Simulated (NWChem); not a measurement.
Species: CH₅NSZn; SMILES C[S][Zn][NH2]

```xyz
9

Zn     0.0887    -0.6781    -0.0021
N     -0.2084    -2.4694     0.0037
H     -0.6337    -2.8954    -0.8152
H     -0.6316    -2.8893     0.8269
S      0.6341     1.4245     0.0015
C     -1.0100     2.2256     0.0001
H     -1.5874     1.9922    -0.9057
H     -0.8317     3.3101     0.0176
H     -1.6029     1.9661     0.8886
```
Atoms are numbered in this order, from 1.

Computed with NWChem. All runs use the structure optimised with PBE0/def2-SVP. Not confirmed as a minimum by frequencies. Total energies compare along this basis series because the functional is fixed.

| level | basis functions | energy (Ha) | highest occupied level (eV) | orbital gap (eV) | dipole (D) |
|---|---|---|---|---|---|
| PBE/cc-pVDZ | 114 | -2272.9700 | … | 4.01 | … |
| PBE/aug-cc-pVDZ | 177 | -2272.9891 | -5.52 | 3.92 | 2.29 |
| PBE/cc-pVTZ | 232 | -2273.0303 | -5.46 | 4.04 | 2.36 |

**Question.** What belongs in the gaps?

**Answer.** 
- PBE/cc-pVDZ, highest occupied level (eV): -5.34
- PBE/cc-pVDZ, dipole (D): 2.46
